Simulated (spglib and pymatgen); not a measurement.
Ba2EuMoO6 in Fm-3m

Space group Fm-3m (No. 225); a = b = c = 8.543 Å, α = β = γ = 90.00°

| atom | site | symmetry | x | y | z |
|---|---|---|---|---|---|
| Ba | 8c | -43m | 0.2500 | 0.2500 | 0.2500 |
| Eu | 4b | m-3m | 0.5000 | 0.5000 | 0.5000 |
| Mo | 4a | m-3m | 0.0000 | 0.0000 | 0.0000 |
| O | 24e | 4m.m | 0.0000 | 0.0000 | 0.2271 |

**Question.** How many optical modes are there at Γ, of which symmetry, and which show in IR and Raman spectra?

**Answer.** Point group m-3m, 10 atoms in the primitive cell, 30 modes. Γ = A1g + Eg + T1g + 2T2g + 5T1u + T2u. Acoustic: T1u. IR active: 4T1u. Raman active: A1g + Eg + 2T2g. Silent: T1g + T2u. (Labels as in phonopy's character tables, standard setting.)

**Question.** Can this crystal be polar, piezoelectric or chiral, and how many independent tensor components has it?

**Answer.** 
- Point group: m-3m
- Centre of inversion: yes
- Chiral (Sohncke) group: no
- Spontaneous polarisation: forbidden
- Dielectric tensor: 1 independent; non-zero ε11, ε22, ε33
- Piezoelectric tensor: all zero
- Elastic tensor: 3 independent; non-zero C11, C12, C13, C22, C23, C33, C44, C55, C66

(Cartesian frame: a along x, b in the xy plane; Voigt indices.)

Coordinates from mp-1205758 of the Materials Project (computed, not measured). (spglib and pymatgen; tolerance 0.01 Å.)
